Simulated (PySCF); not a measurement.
Gas-phase reaction: C₂F₆ + 2 F = 2 CF₄

Method: PySCF energies plus ideal-gas RRHO corrections (1 bar). † marks an energy on the PBE0/def2-TZVP geometry and frequencies. MP2 freezes the core. Open shells (unrestricted): F (multiplicity 2); the rest are closed-shell singlets. Spin-orbit splitting is ignored; it lowers the true energy and changes the entropy of F. B3LYP is the form with VWN-RPA correlation. MP2 isn't extrapolated to the basis-set limit.

B3LYP/def2-TZVP† gives ΔH°(298 K) = -673 kJ.

Problem. What do ωB97X-V/def2-TZVP†, ωB97M-V/def2-TZVP†, MP2/def2-SVP† give?

Solution. ωB97X-V/def2-TZVP†: -680 kJ; ωB97M-V/def2-TZVP†: -684 kJ; MP2/def2-SVP†: -705 kJ. For scale, ΔH°(298 K) is -673 kJ at this level, -684 kJ at ωB97M-V/def2-TZVP†, and runs from -858 to -453 kJ over the 19 levels computed.
